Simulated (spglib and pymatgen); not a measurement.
ZnBP2H4NO8 in P-1

Space group P-1 (No. 2); a = 7.521 Å, b = 7.832 Å, c = 7.878 Å, α = 60.64°, β = 76.66°, γ = 64.70°

```json
[
 {"atom": "Zn", "site": "2i", "symmetry": "1", "x": "0.1940", "y": "0.2523", "z": "0.4521"},
 {"atom": "B", "site": "2i", "symmetry": "1", "x": "0.3035", "y": "0.9159", "z": "0.0033"},
 {"atom": "H", "site": "2i", "symmetry": "1", "x": "0.6097", "y": "0.5182", "z": "0.2516"},
 {"atom": "H", "site": "2i", "symmetry": "1", "x": "0.1434", "y": "0.5638", "z": "0.7733"},
 {"atom": "H", "site": "2i", "symmetry": "1", "x": "0.7317", "y": "0.3577", "z": "0.1410"},
 {"atom": "H", "site": "2i", "symmetry": "1", "x": "0.7466", "y": "0.2603", "z": "0.3820"},
 {"atom": "P", "site": "2i", "symmetry": "1", "x": "0.5406", "y": "0.0869", "z": "0.7008"},
 {"atom": "P", "site": "2i", "symmetry": "1", "x": "0.0278", "y": "0.7276", "z": "0.1661"},
 {"atom": "N", "site": "2i", "symmetry": "1", "x": "0.7356", "y": "0.3932", "z": "0.2503"},
 {"atom": "O", "site": "2i", "symmetry": "1", "x": "0.1575", "y": "0.1279", "z": "0.9665"},
 {"atom": "O", "site": "2i", "symmetry": "1", "x": "0.0103", "y": "0.7716", "z": "0.3378"},
 {"atom": "O", "site": "2i", "symmetry": "1", "x": "0.2697", "y": "0.0141", "z": "0.3941"},
 {"atom": "O", "site": "2i", "symmetry": "1", "x": "0.4155", "y": "0.8245", "z": "0.1794"},
 {"atom": "O", "site": "2i", "symmetry": "1", "x": "0.0580", "y": "0.5011", "z": "0.2163"},
 {"atom": "O", "site": "2i", "symmetry": "1", "x": "0.2128", "y": "0.7681", "z": "0.0319"},
 {"atom": "O", "site": "2i", "symmetry": "1", "x": "0.3940", "y": "0.2794", "z": "0.5479"},
 {"atom": "O", "site": "2i", "symmetry": "1", "x": "0.5522", "y": "0.0844", "z": "0.1615"}
]
```

Decompose the zone-centre vibrations into irreducible representations and say which are IR or Raman active.

Point group -1, 34 atoms in the primitive cell, 102 modes. Γ = 51Ag + 51Au. Acoustic: 3Au. IR active: 48Au. Raman active: 51Ag. Silent: none. (Labels as in phonopy's character tables, standard setting.)

Coordinates from mp-24657 of the Materials Project (computed, not measured). By spglib and pymatgen, symprec 0.01 Å.
